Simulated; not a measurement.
A set of related cells and their volume per atom.

Cell A: BeTe (zinc blende, F-43m), 2 atoms in the cell, k-point mesh 10×10×10 on the run's own vectors.
```xyz
2
Lattice="0.0000 2.8315 2.8315 2.8315 0.0000 2.8315 2.8315 2.8315 0.0000" Properties=species:S:1:pos:R:3 pbc="T T T"
Be     0.0000     0.0000     0.0000
Te     1.4157     1.4157     1.4157
```

Cell B: BeTe (wurtzite, P6₃mc), 4 atoms in the cell; this is a cell whose start was taken from, or built on, an entry of a structure database, and that this text hasn't matched to a measured one, k-point mesh 12×12×6 on the run's own vectors.
```xyz
4
Lattice="3.9903 0.0000 0.0000 -1.9952 3.4557 0.0000 0.0000 0.0000 6.5861" Properties=species:S:1:pos:R:3 pbc="T T T"
Be     1.9952     1.1519     3.2975
Be     0.0000     2.3038     0.0044
Te     1.9952     1.1519     5.7584
Te     0.0000     2.3038     2.4654
```

Cell C: BeTe (P6₃/mmc), 4 atoms in the cell; this is a structure built by hand that this text hasn't matched to a measured one, k-point mesh 12×12×6 on the run's own vectors.
```xyz
4
Lattice="4.0344 0.0000 0.0000 -2.0172 3.4939 0.0000 0.0000 0.0000 8.6587" Properties=species:S:1:pos:R:3 pbc="T T T"
Be     0.0000     2.3293     2.1647
Te     0.0000     2.3293     6.4940
Be     2.0172     1.1646     6.4940
Te     2.0172     1.1646     2.1647
```

Cell D: BeTe (rock salt, Fm-3m), 2 atoms in the cell; this is a structure built by hand that this text hasn't matched to a measured one; metallic (partly filled levels) with PBE, k-point mesh 12×12×12 on the run's own vectors.
```yaml
crystal:
  lattice:
    - [0.00000, 2.67948, 2.67948]
    - [2.67948, 0.00000, 2.67948]
    - [2.67948, 2.67948, 0.00000]
  atoms:
    - { symbol: Be, position: [0.00000, 0.00000, 0.00000] }
    - { symbol: Te, position: [0.50000, 0.50000, 0.50000] }
```

Plane-wave PAW calculations with the program, its default PAW set. Each column's cells are at rest at that level. No structure search was made; lower ones may exist. The meshes named are those of the closing points.

Values (Å³):

| cell | PBE | r2SCAN (own geometry) |
|---|---|---|
| A | 22.70 | 22.63 |
| B | 22.70 | 22.64 |
| C | 30.51 | 28.63 |
| D | 19.24 | 19.35 |

With PBE the value is lowest for D and highest for C. With r2SCAN (own geometry) the value is lowest for D and highest for C.
